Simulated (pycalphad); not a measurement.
Phase fractions of Cu-55.5Mg (at.%)

CALPHAD calculation (pycalphad, COST 507 light-alloy database (1999)), 1 atm. These are 1990s assessments: newer ones move some temperatures and phases. Amounts are mole fractions of atoms. Kinetics are ignored, which matters at the lower temperatures.

| T (K) | liquid | LAVES_C15 | CUMG2 |
|---|---|---|---|
| 900 | 1.000 | - | - |
| 850 | 0.892 | 0.108 | - |
| 800 | - | ? | ? |
| 750 | - | 0.351 | 0.649 |
| 700 | - | 0.347 | 0.653 |
| 650 | - | ? | ? |
| 600 | - | 0.340 | 0.660 |
| 550 | - | 0.338 | 0.662 |
| 500 | - | 0.337 | 0.663 |
| 450 | - | 0.336 | 0.664 |
| 400 | - | 0.335 | 0.665 |
| 350 | - | 0.335 | 0.665 |

Q: What belongs in the gaps?

A: 
- 800, LAVES_C15: 0.357
- 800, CUMG2: 0.643
- 650, LAVES_C15: 0.343
- 650, CUMG2: 0.657

Database names, with the compositions (at.%) that they take in these runs: LAVES_C15: Cu 64-67 Mg 33-36; CUMG2: Mg 67 Cu 33.
